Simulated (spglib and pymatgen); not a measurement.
# CsHS2(O3F)2 structure problem

CsHS$_{2}$(O$_{3}$F)$_{2}$: monoclinic, a = 13.5436 Å, b = 7.8386 Å, c = 9.5638 Å, α = 90.00°, β = 128.47°, γ = 90.00°.

Q: Give the spacings of the planes (3 0 -2) and (-1 3 3) and the angle between them.

A: d(3 0 -2) = 4.175 Å, d(-1 3 3) = 1.928 Å, angle between normals 112.5°; both lie in the zone [6 -7 9].

Q: Compute d for (1 0 -1) and (-2 1 1) and their interplanar angle.

A: d(1 0 -1) = 9.509 Å, d(-2 1 1) = 5.107 Å, angle between normals 126.0°; both lie in the zone [111].

Q: Compute d for (0 -1 2) and (-1 -1 3) and their interplanar angle.

A: d(0 -1 2) = 3.378 Å, d(-1 -1 3) = 2.685 Å, angle between normals 12.5°; both lie in the zone [-1 -2 -1].

Structure: Materials Project mp-643586, relaxed with DFT. Worked out with spglib and pymatgen to 0.01 Å.
